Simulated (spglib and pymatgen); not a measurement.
## TePt in R-3m

```cif
data_Pt6Te6
_chemical_formula_sum 'Te6 Pt6'
_space_group_name_H-M_alt 'R-3m :H'
_space_group_IT_number 166
_space_group_name_Hall '-R 3 2"'
_cell_length_a 3.97381
_cell_length_b 3.97381
_cell_length_c 20.76823
_cell_angle_alpha 90.000
_cell_angle_beta 90.000
_cell_angle_gamma 120.000
loop_
_atom_site_label
_atom_site_type_symbol
_atom_site_symmetry_multiplicity
_atom_site_Wyckoff_symbol
_atom_site_fract_x
_atom_site_fract_y
_atom_site_fract_z
_atom_site_occupancy
Te1 Te 6 c 0.00000 0.00000 0.09537 1
Pt1 Pt 6 c 0.00000 0.00000 0.36940 1
```

Task: Decompose the zone-centre vibrations into irreducible representations and say which are IR or Raman active.

Result: Point group -3m, 4 atoms in the primitive cell, 12 modes. Γ = 2A1g + 2Eg + 2A2u + 2Eu. Acoustic: A2u + Eu. IR active: A2u + Eu. Raman active: 2A1g + 2Eg. Silent: none. (Labels as in phonopy's character tables, standard setting.)

Coordinates from mp-11693 of the Materials Project (computed, not measured). Analysis: spglib and pymatgen, 0.01 Å.
